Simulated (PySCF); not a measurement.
Gas-phase reaction: 2 SiCl2 + 4 SiH3Cl = 6 SiH2Cl + Cl2

Computed with PySCF (xtb for GFN2) and rigid-rotor harmonic-oscillator thermochemistry at 1 bar. † marks an energy on the PBE0/def2-TZVP geometry and frequencies; other levels use their own. MP2 freezes the core. 6-31G* has spherical d functions here. Open shells (unrestricted): SiH2Cl (multiplicity 2); the rest are closed-shell singlets. GFN2 has no spin-polarisation term. B3LYP is the form with VWN-RPA correlation. SiH2Cl: computed as isolated molecules; such fragments, hydroxides, amides, oligomers or adducts are transient or little studied in the gas. MP2 isn't extrapolated to the basis-set limit.

| level | ΔH°(298 K), kJ |
|---|---|
| B3LYP/6-31G* | [?] |
| B3LYP/def2-TZVP† | 997 |
| GFN2-xTB | [?] |
| HF/6-31G* | 845 |
| M06-2X/def2-TZVP† | [?] |
| MP2/def2-SVP† | 1023 |
| PBE/def2-SVP | 977 |
| PBE0/def2-QZVP† | 965 |
| ωB97X-V/def2-TZVP† | [?] |

**Question.** Fill in the missing entries.

**Answer.** 
- B3LYP/6-31G*, ΔH°(298 K), kJ: 998
- GFN2-xTB, ΔH°(298 K), kJ: 1043
- M06-2X/def2-TZVP†, ΔH°(298 K), kJ: 1016
- ωB97X-V/def2-TZVP†, ΔH°(298 K), kJ: 1043
